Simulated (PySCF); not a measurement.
Lowest triplet excitation (TDA) (eV) of eight silicon and germanium compounds: TDA-PBE beside TDA-PBE0, computed with PySCF for isolated molecules in the bases named; differences from unrounded values. The eight are the first of their class met in an unordered collection, after screening for sound electronic states; none was chosen by its value. Each molecule has one DFT geometry for both levels.

```
molecule                                       basis  TDA-PBE0  TDA-PBE  difference
-----------------------------------------  ---------  --------  -------  ----------
C₂H₆O₂Si₂, SMILES C1=CO[SiH2][SiH2]O1      def2-SVPD      4.04     3.38       -0.65
CH10FNSi3, SMILES C[Si@H](N[SiH3])[SiH2]F  def2-SVPD      4.91     4.31       -0.60
C₃H₁₁NSi₂, SMILES C(=C)(C[SiH2]N)[SiH3]    def2-SVPD      3.93     3.97        0.05
C2H6FNOSi, SMILES N[SiH2]O/C=C/F           def2-SVPD      4.01     4.01        0.01
C₃H₆N₂Si, SMILES N#CC/C=N/[SiH3]           def2-SVPD      3.70     3.55       -0.16
C2H5FO2Si, SMILES C[Si@H](F)C(=O)O         def2-SVPD      4.27     4.12       -0.15
BClH5NO2Si, SMILES OB(O)N[SiH2]Cl          def2-SVPD      6.20     5.24       -0.97
CH₅FO₂SSi, SMILES CS[Si](O)(O)F            def2-SVPD      5.29     4.97       -0.32
```

TDA-PBE lies below TDA-PBE0 in 6 and above it in 2 of the eight; the mean signed difference is -0.35 and the largest -0.97 eV.
